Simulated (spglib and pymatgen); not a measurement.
An unreduced description of a crystal follows.

```yaml
crystal:
  lattice:
    - [3.99129, -3.99129, 15.41942]
    - [3.99129, 3.99129, 0.00000]
    - [0.00000, -3.99129, 15.41942]
  atoms:
    - { symbol: C, position: [0.61877, 0.10165, 0.78240] }
    - { symbol: C, position: [0.50505, 0.01826, 0.82464] }
    - { symbol: C, position: [0.00571, 0.21066, 0.82398] }
    - { symbol: C, position: [0.74903, 0.27023, 0.15214] }
    - { symbol: C, position: [0.66761, 0.03652, 0.98356] }
    - { symbol: C, position: [0.06265, 0.96099, 0.01704] }
    - { symbol: C, position: [0.20019, 0.83536, 0.95098] }
    - { symbol: C, position: [0.94811, 0.76793, 0.63158] }
    - { symbol: La, position: [0.59570, 0.62513, 0.84625] }
    - { symbol: La, position: [0.69054, 0.82831, 0.25141] }
    - { symbol: La, position: [0.64372, 0.57771, 0.04823] }
    - { symbol: La, position: [0.14252, 0.37573, 0.04943] }
    - { symbol: Rh, position: [0.06131, 0.96762, 0.22438] }
    - { symbol: Rh, position: [0.53745, 0.17330, 0.24824] }
    - { symbol: Rh, position: [0.49313, 0.22955, 0.04256] }
    - { symbol: Rh, position: [0.60563, 0.41137, 0.43006] }
```

**Question.** What is the symmetry of this crystal? Give space group, standard cell and sites.

**Answer.** Tetragonal, point group 4, Pearson symbol tP16; the primitive cell holds 16 atoms. Sites, in one of the equivalent choices of origin:

Space group P4₁ (No. 76); a = 3.9913 Å, b = 3.9913 Å, c = 15.4194 Å, α = 90.00°, β = 90.00°, γ = 90.00°

```csv
atom,site,symmetry,x,y,z
La,4a,1,0.8510,0.1484,0.1257
Rh,4a,1,0.3409,0.3528,0.4695
C,4a,1,0.3343,0.3506,0.3350
C,4a,1,0.3462,0.1535,0.2635
```

The structure is the DFT-relaxed one (GGA, GGA+U or r2SCAN) of Materials Project entry mp-3380. Worked out with spglib and pymatgen to 0.01 Å.
